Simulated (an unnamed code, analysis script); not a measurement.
## Fe2B: energy against the total moment

Wanted: E(M), the field that holds each moment, and the spin susceptibility of Fe2B.

Method: PBE, PAW set soft_2, in the unnamed code.

This is a report of a sequence of runs, with most program output left out.

The database entry behind the starting cell differs from later determinations by our own check (0.1 to 0.3 % short, probably kX units), so it need not match the best structure at ambient conditions.

## Step 1: The starting structure

Symmetry: I4/mcm, No. 140, tetragonal system. Conventional cell: a = 5.099 Å, b = 5.099 Å, c = 4.240 Å, α = 90.00°, β = 90.00°, γ = 90.00°. Nearest to Fe lie 4 B at 2.18 Å and 3 Fe at 2.41 to 2.43 Å. Nearest to B lie 2 B at 2.12 Å and 8 Fe at 2.18 Å. Farther neighbours are not listed.

The cell of this run holds 6 atoms, 4 of them with a starting moment; values «a cell» refer to the cell of the run in question.

## Step 2: The collinear state

The work starts on two spin channels, which tell the size of the moments.

The input, input.yaml:

```yaml
crystal:
  lattice:
    - [-2.5495, 2.5495, 2.12]
    - [2.5495, -2.5495, 2.12]
    - [2.5495, 2.5495, -2.12]
  atoms:
    - { symbol: Fe, position: [0.167, 0.667, 0.834], spin: 2.8 }
    - { symbol: Fe, position: [0.333, 0.167, 0.5], spin: 2.8 }
    - { symbol: Fe, position: [0.833, 0.333, 0.166], spin: 2.8 }
    - { symbol: Fe, position: [0.667, 0.833, 0.5], spin: 2.8 }
    - { symbol: B, position: [0.75, 0.75, 0.0] }
    - { symbol: B, position: [0.25, 0.25, 0.0] }
magnetization:
  spin_polarized: true
kpoints:
  mp_grid: { grid: [10, 10, 10] }
hamiltonian:
  xc: pbe
scf:
  occupations: { method: fermi_dirac, width: 0.05 }
  max_iter: 120
  convergence: { dr2_threshold: 1.0e-08 }
output:
  write_density: true
  write_potential: true
  elf: true
  volumetric_format: npy
```

Run with:

```sh
$ dft run input.yaml --threads 1 --pin off --max-ram 2048MiB --backend cpu --events-out ev --progress --plain --runs-dir out
```

Elapsed: 43 s, on 1 thread of Arm Neoverse V2, shared host; peak memory 0.67 GiB.

Spin moment in the atom's sphere by atom:

| atom | spin moment in the atom's sphere (μB) |
| --- | --- |
| Fe1 | 1.94 |
| Fe2 | 1.94 |
| Fe3 | 1.94 |
| Fe4 | 1.94 |
| B5 | -0.12 |
| B6 | -0.12 |

Tables count atoms from 1; parts of the log count from 0.

The run ends ferromagnetic on the main sites, with smaller opposed moments on others, with a net moment of 7.57 μB a cell. Only this order was typed.

Spin density in the ab plane of the conventional cell at fractional z = 0.000, with atoms of Fe within 0.2 Å of it.

Values in e/Å³, 13 rows by 14 columns, each cell a mean:
```
0.0 0.0 0.0 0.2 0.7 0.7 0.1 0.0 0.0 0.0 0.0 0.0 0.0 0.0
0.0 0.0 0.1 0.9 3.1 2.7 0.6 0.0 0.0 0.0 0.0 0.1 0.1 0.0
0.0 0.0 0.1 0.9 3.0 2.5 0.5 0.1 0.0 0.0 0.2 0.5 0.4 0.1
0.0 0.0 0.0 0.2 0.6 0.5 0.1 0.0 0.0 0.1 0.8 2.8 2.3 0.5
0.1 0.0 0.0 0.0 0.1 0.1 0.0 0.0 0.0 0.1 0.9 3.3 2.9 0.7
0.0 0.0 0.0 0.0 0.0 0.0 0.0 0.0 0.0 0.0 0.2 0.8 0.8 0.2
0.0 0.1 0.3 0.1 0.0 0.0 0.0 0.0 0.0 0.0 0.0 0.1 0.1 0.0
0.1 0.9 2.0 1.0 0.2 0.0 0.0 0.0 0.0 0.0 0.0 0.0 0.0 0.0
0.3 1.8 4.2 2.2 0.4 0.0 0.0 0.0 0.1 0.2 0.1 0.0 0.0 0.0
0.1 0.7 1.7 1.0 0.2 0.0 0.0 0.1 0.6 1.5 0.8 0.2 0.0 0.0
0.0 0.1 0.2 0.1 0.0 0.0 0.0 0.3 1.8 4.2 2.2 0.4 0.0 0.0
0.0 0.0 0.0 0.0 0.0 0.0 0.0 0.1 1.0 2.2 1.1 0.2 0.0 0.0
0.0 0.0 0.0 0.0 0.1 0.0 0.0 0.0 0.1 0.3 0.2 0.0 0.0 0.0
```
Columns run along a (5.1 Å), rows up along b (5.1 Å), edges of the conventional cell, whose origin can differ from the input's. Atoms in or near the plane, at fractional coordinates: Fe at (0.67, 0.17), Fe at (0.17, 0.33), Fe at (0.33, 0.83), Fe at (0.83, 0.67).

Valence density in the ab plane of the conventional cell at fractional z = 0.000, with atoms of Fe within 0.2 Å of it. It is the smooth field of the valence electrons, not physical close to the nuclei.

Ten steps, logarithmic in the rise over the least value, from '_' (0 e/Å³) to '@' (29 e/Å³), each cell a mean:
```
____..==****--______________
____::**@@@@++..______....__
____::**@@%%++..____--++++::
..____--++++::____::**@@%%++
..______....______::**@@@@**
__________________..==****--
..::----..____..______......
::**%%##--..________________
--%%@@%%==..____::--::______
::**%%**--____::**##**--____
__::--::______--%%@@%%==____
______________--##%%##--..__
..______....__..--==--..____
```
Columns run along a (5.1 Å), rows up along b (5.1 Å), edges of the conventional cell, whose origin can differ from the input's. Atoms in or near the plane, at fractional coordinates: Fe at (0.67, 0.17), Fe at (0.17, 0.33), Fe at (0.33, 0.83), Fe at (0.83, 0.67).

ELF in the ab plane of the conventional cell at fractional z = 0.000, with atoms of Fe within 0.2 Å of it. It is the smooth field of the valence electrons, not physical close to the nuclei.

Ten even steps from '0' (0.18) to '9' (0.82), each cell a mean:
```
53114311100135
32048830110002
01048830101220
01013310104873
01100013204983
11001345301441
11100355420001
14751144311111
17972021000010
04641000464000
10000101697202
42101111575114
54200011111035
```
Columns run along a (5.1 Å), rows up along b (5.1 Å), edges of the conventional cell, whose origin can differ from the input's. Atoms in or near the plane, at fractional coordinates: Fe at (0.67, 0.17), Fe at (0.17, 0.33), Fe at (0.33, 0.83), Fe at (0.83, 0.67).

## Step 3: Denser mesh

Levels at the Fermi energy are partly filled, so moments and energy differences can hang on the k-mesh, and the state is solved again on a denser one.

input.yaml, the sections that differ from step 2:

```yaml
crystal:
  lattice:
    - [-2.5495, 2.5495, 2.12]
    - [2.5495, -2.5495, 2.12]
    - [2.5495, 2.5495, -2.12]
  atoms:
    - { symbol: Fe, position: [0.167, 0.667, 0.834], spin: 1.94 }
    - { symbol: Fe, position: [0.333, 0.167, 0.5], spin: 1.94 }
    - { symbol: Fe, position: [0.833, 0.333, 0.166], spin: 1.94 }
    - { symbol: Fe, position: [0.667, 0.833, 0.5], spin: 1.94 }
    - { symbol: B, position: [0.75, 0.75, 0.0] }
    - { symbol: B, position: [0.25, 0.25, 0.0] }
kpoints:
  mp_grid: { grid: [12, 12, 12] }
basis:
  ecutwfc: 420.0
checkpoint:
  read: start
  write: ck
  compress: false
  write_wavefunctions: false
  write_every: 100000
# magnetization, hamiltonian, scf: as in step 2
# output: removed
```

Run with:

```sh
$ dft run input.yaml --threads 4 --pin off --max-ram 8192MiB --backend cpu --events-out ev --progress --plain --runs-dir out
```

It took 8.6 s on 4 threads; peak memory 0.83 GiB; 32 s of CPU time.

Spin moment in the atom's sphere by atom:

| atom | spin moment in the atom's sphere (μB) |
| --- | --- |
| Fe1 | 1.94 |
| Fe2 | 1.94 |
| Fe3 | 1.94 |
| Fe4 | 1.94 |
| B5 | -0.12 |
| B6 | -0.12 |

The run ends ferromagnetic on the main sites, with smaller opposed moments on others, with a net moment of 7.57 μB a cell, against 7.57 μB on the first mesh.

## Step 4: Without spin

The state without spin is the zero of E(M).

input.yaml, the sections that differ from step 3:

```yaml
crystal:
  lattice:
    - [-2.5495, 2.5495, 2.12]
    - [2.5495, -2.5495, 2.12]
    - [2.5495, 2.5495, -2.12]
  atoms:
    - { symbol: Fe, position: [0.167, 0.667, 0.834] }
    - { symbol: Fe, position: [0.333, 0.167, 0.5] }
    - { symbol: Fe, position: [0.833, 0.333, 0.166] }
    - { symbol: Fe, position: [0.667, 0.833, 0.5] }
    - { symbol: B, position: [0.75, 0.75, 0.0] }
    - { symbol: B, position: [0.25, 0.25, 0.0] }
# kpoints, hamiltonian, scf, basis: as in step 3
# magnetization: removed
# checkpoint: removed
```

Run with:

```sh
$ dft run input.yaml --threads 1 --pin off --max-ram 2048MiB --backend cpu --events-out ev --progress --plain --runs-dir out
```

It took 12 s on 1 thread; peak memory 0.5 GiB.

The free collinear run lies 901 meV below it.

## Step 5: Without spin, levels printed

Changes to input.yaml since step 4:

```diff
@@ -22 +22,3 @@
   ecutwfc: 420.0
+output:
+  eigenvalues: true
```

Elapsed: 13 s, on 1 thread; peak memory 0.5 GiB.

## Step 6: Total moment fixed at 1.093 μB

Two Fermi levels, one a spin, hold the total moment exactly, which reaches states that a free run would leave.

input.yaml, the sections that differ from step 5:

```yaml
crystal:
  lattice:
    - [-2.5495, 2.5495, 2.12]
    - [2.5495, -2.5495, 2.12]
    - [2.5495, 2.5495, -2.12]
  atoms:
    - { symbol: Fe, position: [0.167, 0.667, 0.834], spin: 0.2734 }
    - { symbol: Fe, position: [0.333, 0.167, 0.5], spin: 0.2732 }
    - { symbol: Fe, position: [0.833, 0.333, 0.166], spin: 0.2732 }
    - { symbol: Fe, position: [0.667, 0.833, 0.5], spin: 0.2732 }
    - { symbol: B, position: [0.75, 0.75, 0.0] }
    - { symbol: B, position: [0.25, 0.25, 0.0] }
magnetization:
  spin_polarized: true
  initial_magnetization: 1.093
  spin_locking: { lock_magnetization: hard }
# kpoints, hamiltonian, scf, basis: as in step 5
# output: removed
```

The job ended after 5.5 min (1 thread; peak memory 1 GiB).

The run was cut off at the time left to it in the session, and no result is taken from it.

## Step 7: Total moment fixed at 2.187 μB

input.yaml, the sections that differ from step 6:

```yaml
crystal:
  lattice:
    - [-2.5495, 2.5495, 2.12]
    - [2.5495, -2.5495, 2.12]
    - [2.5495, 2.5495, -2.12]
  atoms:
    - { symbol: Fe, position: [0.167, 0.667, 0.834], spin: 0.5466 }
    - { symbol: Fe, position: [0.333, 0.167, 0.5], spin: 0.5468 }
    - { symbol: Fe, position: [0.833, 0.333, 0.166], spin: 0.5468 }
    - { symbol: Fe, position: [0.667, 0.833, 0.5], spin: 0.5468 }
    - { symbol: B, position: [0.75, 0.75, 0.0] }
    - { symbol: B, position: [0.25, 0.25, 0.0] }
magnetization:
  spin_polarized: true
  initial_magnetization: 2.187
  spin_locking: { lock_magnetization: hard }
# kpoints, hamiltonian, scf, basis: as in step 6
```

The job ended after 5.5 min (1 thread; peak memory 1 GiB).

The run was cut off at the time left to it in the session, and no result is taken from it.

## Step 8: Total moment fixed at 5.467 μB

input.yaml, the sections that differ from step 7:

```yaml
crystal:
  lattice:
    - [-2.5495, 2.5495, 2.12]
    - [2.5495, -2.5495, 2.12]
    - [2.5495, 2.5495, -2.12]
  atoms:
    - { symbol: Fe, position: [0.167, 0.667, 0.834], spin: 1.3666 }
    - { symbol: Fe, position: [0.333, 0.167, 0.5], spin: 1.3668 }
    - { symbol: Fe, position: [0.833, 0.333, 0.166], spin: 1.3668 }
    - { symbol: Fe, position: [0.667, 0.833, 0.5], spin: 1.3668 }
    - { symbol: B, position: [0.75, 0.75, 0.0] }
    - { symbol: B, position: [0.25, 0.25, 0.0] }
magnetization:
  spin_polarized: true
  initial_magnetization: 5.467
  spin_locking: { lock_magnetization: hard }
# kpoints, hamiltonian, scf, basis: as in step 7
```

The job ended after 4.1 min (1 thread; peak memory 1.1 GiB).

The energy is -706 meV from the state without spin, and the largest site carries 1.43 μB, while atom no. 5 (B) stands against the total with -0.11 μB.

## Step 9: Total moment fixed at 9.841 μB

input.yaml, the sections that differ from step 8:

```yaml
crystal:
  lattice:
    - [-2.5495, 2.5495, 2.12]
    - [2.5495, -2.5495, 2.12]
    - [2.5495, 2.5495, -2.12]
  atoms:
    - { symbol: Fe, position: [0.167, 0.667, 0.834], spin: 2.4604 }
    - { symbol: Fe, position: [0.333, 0.167, 0.5], spin: 2.4602 }
    - { symbol: Fe, position: [0.833, 0.333, 0.166], spin: 2.4602 }
    - { symbol: Fe, position: [0.667, 0.833, 0.5], spin: 2.4602 }
    - { symbol: B, position: [0.75, 0.75, 0.0] }
    - { symbol: B, position: [0.25, 0.25, 0.0] }
magnetization:
  spin_polarized: true
  initial_magnetization: 9.841
  spin_locking: { lock_magnetization: hard }
# kpoints, hamiltonian, scf, basis: as in step 8
```

Wall time 3.7 min (1 thread); peak memory 1.1 GiB.

The energy is -431 meV from the state without spin, and the largest site carries 2.43 μB.

5 more runs differ from these in the same keys alone and are tabled below.

## Step 10: No field, tight threshold

A field gives a second route to the same curve. A thousand tesla shift each spin by 58 meV, and the threshold is tightened so that small induced moments are resolved.

The input, input.yaml:

```yaml
crystal:
  lattice:
    - [-2.5495, 2.5495, 2.12]
    - [2.5495, -2.5495, 2.12]
    - [2.5495, 2.5495, -2.12]
  atoms:
    - { symbol: Fe, position: [0.167, 0.667, 0.834], spin: 1.94 }
    - { symbol: Fe, position: [0.333, 0.167, 0.5], spin: 1.94 }
    - { symbol: Fe, position: [0.833, 0.333, 0.166], spin: 1.94 }
    - { symbol: Fe, position: [0.667, 0.833, 0.5], spin: 1.94 }
    - { symbol: B, position: [0.75, 0.75, 0.0] }
    - { symbol: B, position: [0.25, 0.25, 0.0] }
magnetization:
  spin_polarized: true
kpoints:
  mp_grid: { grid: [12, 12, 12] }
hamiltonian:
  xc: pbe
scf:
  occupations: { method: fermi_dirac, width: 0.05 }
  max_iter: 120
  convergence: { dr2_threshold: 1.0e-10 }
basis:
  ecutwfc: 420.0
```

The job ended after 70 s (1 thread; peak memory 0.83 GiB).

The net moment is 7.57 μB a cell.

## Step 11: Field of 1500 T

Changes to input.yaml since step 10:

```diff
@@ -14,2 +14,3 @@
   spin_polarized: true
+  magnetic_field: 1500.0
 kpoints:
```

Run time: 57 s. Hardware: 1 thread; peak memory 0.79 GiB.

The net moment is 8.17 μB a cell.

2 more runs differ from these in the same keys alone and are tabled below.

## Step 12: Side runs that gave no result

| changed | outcome |
| --- | --- |
| basis.ecutwfc; hamiltonian.hubbard | cut off at the time limit |

## Step 13: Analysis

The energy less the state without spin by total moment:

| total moment (μB/cell) | energy less the state without spin (meV/cell) |
| --- | --- |
| 0.00 | 0 |
| 3.28 | -330 |
| 4.37 | -522 |
| 5.47 | -706 |
| 6.56 | -847 |
| 7.65 | -901 |
| 8.75 | -800 |
| 9.84 | -431 |

The field that holds a moment is half the difference of the two Fermi levels over μB.

The field that holds the moment by total moment:

| total moment (μB/cell) | field that holds the moment (T) |
| --- | --- |
| 3.28 | -2918 |
| 4.37 | -3042 |
| 5.47 | -2675 |
| 6.56 | -1688 |
| 7.65 | 185 |
| 8.75 | 3114 |
| 9.84 | 9173 |

Site moments:

| total (μB) | Fe no. 1 (μB) | Fe no. 2 (μB) | Fe no. 3 (μB) | Fe no. 4 (μB) | B no. 5 (μB) | B no. 6 (μB) |
| --- | --- | --- | --- | --- | --- | --- |
| 3.28 | 0.8638 | 0.8638 | 0.8638 | 0.8638 | -0.0677 | -0.0677 |
| 4.374 | 1.147 | 1.147 | 1.147 | 1.147 | -0.0881 | -0.0881 |
| 5.467 | 1.427 | 1.427 | 1.427 | 1.427 | -0.1061 | -0.1061 |
| 6.561 | 1.701 | 1.701 | 1.701 | 1.701 | -0.1197 | -0.1197 |
| 7.654 | 1.962 | 1.962 | 1.962 | 1.962 | -0.1231 | -0.1231 |
| 8.748 | 2.208 | 2.208 | 2.208 | 2.208 | -0.112 | -0.112 |
| 9.841 | 2.432 | 2.432 | 2.432 | 2.432 | -0.0835 | -0.0835 |

Table of total moment by field:

| field (T) | total moment (μB/cell) |
| --- | --- |
| 0 | 7.57 |
| 300 | 7.70 |
| 600 | 7.83 |
| 1500 | 8.17 |

A Landau fit E = a2 M² + a4 M⁴ + a6 M⁶ (meV, μB):

Numbers from this step:

```
Landau coefficients a2, a4, a6 : -32.59, 0.2967, -6.77e-5 meV/μB², meV/μB^4, meV/μB^6
r.m.s. miss of the Landau fit  : 8.644 meV
```

## Step 14: Outcome

```json
{
 "state of the free run": "ferromagnetic",
 "net moment of the free run": "7.57 μB",
 "energy of the free run from the state without spin": "-901 meV a cell",
 "lowest of the fixed moments tried": "M = 7.654 μB, -901 meV",
 "dM/dB between 0 and 300 T": "0.446 μB a cell per 1000 T"
}
```

**Reading.** At this level the system is magnetic: the free run keeps 1.94 μB on the largest site. No other order was typed. Among the fixed moments, E(M) falls 901 meV below the state without spin and is lowest near 7.654 μB on this grid. The field acts on spins alone. The 13 fixed-moment and field runs took 31 min of wall time, added up. Energies are free energies at a smearing of 0.05 eV, and with partly filled levels differences shift, at times strongly, as the smearing goes to zero.

[Logs and program files are shortened in this print: banners, set-up blocks, solver, clock and traceback lines can be left out without a mark of their own.]

[Logs are printed without paths, hosts, clocks, repeated set-up lines and the standing remarks that a program may print on its own settings, such as how far it seeks lower states.]

[Hosts, paths, dates, database ids (printed as entryN), source tags and the programs' standing remarks are cut or masked in the printed files.]
